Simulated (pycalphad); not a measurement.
All values are pycalphad results on the COST 507 light-alloy database (1999) (1 atm), not direct measurements. These are 1990s assessments: newer ones move some temperatures and phases. Diffusion is slow at the low end, where real alloys seldom reach equilibrium.

**Al-2.58Fe-0.58Mn (at.%): equilibrium cooling sequence**

| T (°C) | phases above | phases below |
|---|---|---|
| 795.3 | liquid | AL13FE4 + liquid |
| 665.5 | AL13FE4 + liquid | AL13FE4 + AL6MN + liquid |
| 654.3 | AL13FE4 + AL6MN + liquid | AL13FE4 + AL6MN + fcc |

Changes were sought between steps of 75 K, so a narrower field can be missed.

Database names, with the compositions (at.%) that they take in these runs: AL13FE4: Al 76 Fe 21-23 Mn 1-3; AL6MN: Al 86 Fe 8-10 Mn 4-6.
